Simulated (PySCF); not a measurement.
Precursor series Sc F-NH2. All species are isolated molecules in the gas phase. One relaxed conformer stands for each flexible species; it need not be the lowest.

These are PBE-D3(BJ)/def2-TZVP // BP86-D3(BJ)/def2-SVP in PySCF 2.14.0 values and carry that method's errors. All candidates: neutral, multiplicity 1. 

The HOMO–LUMO gap is 5.70 eV. The HOMO is -9.18 eV and the LUMO is -3.48 eV.

Task: Identify which member has these values.
(A) [Sc(F)(NH2)2]
(B) [Sc(NH2)3]
(C) [Sc(F)2(NH2)]
(D) [Sc(F)3]

Result: D, [Sc(F)3]. The others give [Sc(F)(NH2)2]: 3.38 eV, -5.63 eV, -2.25 eV; [Sc(F)2(NH2)]: 3.38 eV, -6.17 eV, -2.79 eV; [Sc(NH2)3]: 3.39 eV, -5.19 eV, -1.80 eV
